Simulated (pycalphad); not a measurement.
Computed with pycalphad from the COST 507 light-alloy database (1999), at 1 atm. The data set is of 1999 and partly superseded. Phase fractions are per mole of atoms.

Task: Give the equilibrium state of Al-0.75Li-6.27Cu (at.%) at 447 °C.

Result: FCC_A1, fraction 0.834, with 0.90 Li, 1.0 Cu at.%; ALCU_THETA, fraction 0.166, with no Li, 32.5 Cu at.%.

Task: Give the equilibrium state of Al-0.75Li-6.27Cu (at.%) at 347 °C.

Result: FCC_A1, fraction 0.818, with 0.51 Li, 0.36 Cu at.%; ALCU_THETA, fraction 0.141, with no Li, 33.0 Cu at.%; ALCULI_TB, fraction 0.042, with 8.0 Li, 32.0 Cu at.%.

Database names, with the compositions (at.%) that they take in these runs: ALCU_THETA: Al 67 Cu 32; ALCULI_TB: Al 60 Cu 32 Li 8. FCC_A1 is fcc. An entry "none" or "no" means that the model of the phase leaves that element out.
